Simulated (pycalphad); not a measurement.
CALPHAD calculation (pycalphad, COST 507 light-alloy database (1999)), 1 atm. These are 1990s assessments: newer ones move some temperatures and phases. Amounts are mole fractions of atoms.

Question: Give the equilibrium state of Zn-3.23Cu (wt.%) at 117 °C.

Answer: HCP_ZN, fraction 0.791, with 0.28 Cu wt.%; HCP_A3, fraction 0.209, with 14.4 Cu wt.%.

Question: Give the equilibrium state of Zn-3.23Cu (wt.%) at 437 °C.

Answer: 
```
T = 710.00 K, P = 101325 Pa, N = 1 mol of atoms
G = -36468 J/mol, H = 16851 J/mol, S = 75.10 J/(mol K)  (SER reference)
chemical potentials (J/mol): Zn -35279, Cu -71085
phase             fraction      x(Zn)      x(Cu)
LIQUID              0.8901     0.9790     0.0210
HCP_A3              0.1099     0.8681     0.1319
```

HCP_A3 is hcp; HCP_ZN is hcp (Zn). In Cu-Zn the hcp model also describes the ε phase near CuZn₄.
